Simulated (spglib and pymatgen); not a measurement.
## Lu5Ge3C: one structure

An unreduced description of a crystal follows.

```cif
data_C2Ge6Lu10
_chemical_formula_sum 'C2 Ge6 Lu10'
_space_group_name_H-M_alt 'P 1'
_space_group_IT_number 1
_cell_length_a 8.23580
_cell_length_b 15.58493
_cell_length_c 10.35534
_cell_angle_alpha 150.996
_cell_angle_beta 113.432
_cell_angle_gamma 90.000
loop_
_space_group_symop_operation_xyz
  'x, y, z'
loop_
_atom_site_label
_atom_site_type_symbol
_atom_site_fract_x
_atom_site_fract_y
_atom_site_fract_z
_atom_site_occupancy
C1 C 0.66798 0.88067 0.08295 1
C2 C 0.16798 0.38067 0.08295 1
Ge1 Ge 0.91798 0.72184 0.17412 1
Ge2 Ge 0.00915 0.22184 0.17412 1
Ge3 Ge 0.41798 0.03950 0.99178 1
Ge4 Ge 0.50915 0.13067 0.58295 1
Ge5 Ge 0.32681 0.53950 0.99178 1
Ge6 Ge 0.82681 0.63067 0.58295 1
Lu1 Lu 0.63702 0.84971 0.80199 1
Lu2 Lu 0.41798 0.41163 0.36391 1
Lu3 Lu 0.19894 0.63067 0.58295 1
Lu4 Lu 0.00131 0.54734 0.74962 1
Lu5 Lu 0.13702 0.13067 0.58295 1
Lu6 Lu 0.50131 0.04734 0.74962 1
Lu7 Lu 0.83465 0.71400 0.41628 1
Lu8 Lu 0.69894 0.91163 0.36391 1
Lu9 Lu 0.91798 0.34971 0.80199 1
Lu10 Lu 0.33465 0.21400 0.41628 1
```

Q: Find the space group, the conventional cell and the occupied Wyckoff positions.

A: Hexagonal, point group 6/mmm, Pearson symbol hP18; the primitive cell holds 18 atoms. Sites, in one of the equivalent choices of origin:

Space group P6₃/mcm (No. 193); a = 8.2358 Å, b = 8.2358 Å, c = 6.2773 Å, α = 90.00°, β = 90.00°, γ = 120.00°

```tsv
atom	site	symmetry	x	y	z
Lu	4d	3.2	0.3333	0.6667	0.0000
Lu	6g	m2m	0.2190	0.2190	0.7500
Ge	6g	m2m	0.4088	0.4088	0.2500
C	2b	-3.m	0.0000	0.0000	0.0000
```

Structure: Materials Project mp-1105603, relaxed with DFT. By spglib and pymatgen, symprec 0.01 Å.
